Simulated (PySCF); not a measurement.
Gas-phase reaction: 2 AlH3.NH3 + 2 N2 ⇌ 2 AlH3 + 3 N2H2

Computed with PySCF (xtb for GFN2) and rigid-rotor harmonic-oscillator thermochemistry at 1 bar. † marks an energy on the PBE0/def2-TZVP geometry and frequencies; other levels use their own. All species are closed-shell singlets. Adducts (AlH3.NH3) have no counterpoise correction, and HF, PBE, BLYP, B3LYP and PBE0 lack dispersion. AlH3.NH3, AlH3: computed as isolated molecules; such fragments, hydroxides, amides, oligomers or adducts are transient or little studied in the gas.

```json
[
 {"level": "BLYP/def2-TZVP†", "ΔH°(298 K), kJ": "837"},
 {"level": "GFN2-xTB", "ΔH°(298 K), kJ": "520"},
 {"level": "M06-2X/def2-TZVP†", "ΔH°(298 K), kJ": "(withheld)"},
 {"level": "PBE/def2-SVP", "ΔH°(298 K), kJ": "853"},
 {"level": "PBE0/def2-QZVP†", "ΔH°(298 K), kJ": "(withheld)"},
 {"level": "PBE0/def2-SVP†", "ΔH°(298 K), kJ": "(withheld)"},
 {"level": "PBE0/def2-TZVP", "ΔH°(298 K), kJ": "879"},
 {"level": "r2SCAN/def2-TZVP†", "ΔH°(298 K), kJ": "904"},
 {"level": "ωB97X-V/def2-TZVP†", "ΔH°(298 K), kJ": "(withheld)"}
]
```

Q: Some entries are withheld; supply them.

A: 
- M06-2X/def2-TZVP†, ΔH°(298 K), kJ: 928
- PBE0/def2-QZVP†, ΔH°(298 K), kJ: 876
- PBE0/def2-SVP†, ΔH°(298 K), kJ: 884
- ωB97X-V/def2-TZVP†, ΔH°(298 K), kJ: 900
